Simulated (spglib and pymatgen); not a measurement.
Space group I4₁/amd, origin choice 1 (No. 141); a = 4.3726 Å, b = 4.3726 Å, c = 10.2455 Å, α = 90.00°, β = 90.00°, γ = 90.00°

```json
[
 {"atom": "Li", "site": "4a", "symmetry": "-4m2", "x": "0.0000", "y": "0.0000", "z": "0.0000"},
 {"atom": "Er", "site": "4b", "symmetry": "-4m2", "x": "0.0000", "y": "0.0000", "z": "0.5000"},
 {"atom": "O", "site": "8e", "symmetry": "2mm.", "x": "0.0000", "y": "0.0000", "z": "0.2781"}
]
```

Task: Do the factor-group analysis of the Γ-point phonons.

Result: Point group 4/mmm, 8 atoms in the primitive cell, 24 modes. Γ = A1g + 3B1g + 4Eg + 3A2u + B2u + 4Eu. Acoustic: A2u + Eu. IR active: 2A2u + 3Eu. Raman active: A1g + 3B1g + 4Eg. Silent: B2u. (Labels as in phonopy's character tables, standard setting.)

Coordinates from mp-10971 of the Materials Project (computed, not measured). Worked out with spglib and pymatgen to 0.01 Å.
